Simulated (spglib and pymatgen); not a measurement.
## Cs2NaPrI6: a form to analyse

A powder of Cs2NaPrI6 is cubic.

Simulated powder pattern, Cu Kα, λ = 1.54184 Å (kinematic, ideal powder, no thermal factors, no anomalous dispersion; the 18 strongest lines at most, above 1 %, up to 2θ = 90°):

```tsv
2θ (°)	I/Imax (%)
12.18	10
14.07	9.4
19.96	10
23.44	5.9
24.50	100
28.37	99
31.80	5.2
34.93	5.0
40.55	75
42.50	2.9
47.95	47
50.23	27
58.69	12
64.56	19
66.45	34
73.77	25
79.08	15
87.74	8.3
```

Problem. What lattice and cell parameters give these lines?

Solution. Centring F, a = b = c = 12.585 Å, α = β = γ = 90.00°. Lines: 12.18° (111), 14.07° (200), 19.96° (220), 23.44° (311), 24.50° (222), 28.37° (400), 31.80° (420), 34.93° (422), 40.55° (440), 42.50° (531), 47.95° (622), 50.23° (444), 58.69° (800), 64.56° (662), 66.45° (840), 73.77° (844), 79.08° (10 2 2)+(666), 87.74° (880). The structure behind the pattern has space group Fm-3m (No. 225); the lines alone need not fix it.

Structure: Materials Project mp-1112144, relaxed with DFT. Worked out with spglib and pymatgen to 0.01 Å.
